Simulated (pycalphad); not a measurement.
Source of the numbers: pycalphad with the COST 507 light-alloy database (1999); pressure 1 atm. The data set is of 1999 and partly superseded.

Question: How does the equilibrium phase assembly of Al-4.504Ce (wt.%) change on cooling from 1750 K to 500 K?

Answer: 
```
T (K)     phases above          phases below
-----  ---------------  --------------------
926.0           LIQUID       FCC_A1 + LIQUID
897.0  FCC_A1 + LIQUID  AL11_CEND3L + FCC_A1
```
Changes were sought between steps of 50 K, so a narrower field can be missed.

Database names, with the compositions (at.%) that they take in these runs: AL11_CEND3L: Al 79 Ce 21. FCC_A1 is fcc.
